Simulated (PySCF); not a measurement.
C3H10N2Si, SMILES NC/C=N/C[SiH3]. Geometry optimised at PBE-D3(BJ)/def2-SVP. The structure was generated by enumeration; whether it is a known compound was not checked. One conformer was computed; it need not be the lowest.

Computed equilibrium geometry at PBE-D3(BJ)/def2-SVP (PySCF confirms it by a frequency run) as Cartesian coordinates in Å (one conformer of several):
```xyz
16

N      3.1745     0.8137    -0.9596
C      2.2358     0.5563     0.1302
C      0.8452     0.3605    -0.4117
N      0.0878    -0.5935    -0.0209
C     -1.2554    -0.6751    -0.5394
Si    -2.4997    -0.2884     0.8609
H      3.3453    -0.0555    -1.4815
H      4.0852     1.0999    -0.5818
H      2.4637    -0.3088     0.8006
H      2.2132     1.4626     0.7791
H      0.5316     1.1033    -1.1912
H     -1.4590     0.0029    -1.4088
H     -1.4686    -1.7178    -0.8646
H     -3.9034    -0.4016     0.3254
H     -2.3265    -1.2518     2.0006
H     -2.2750     1.1132     1.3584
```
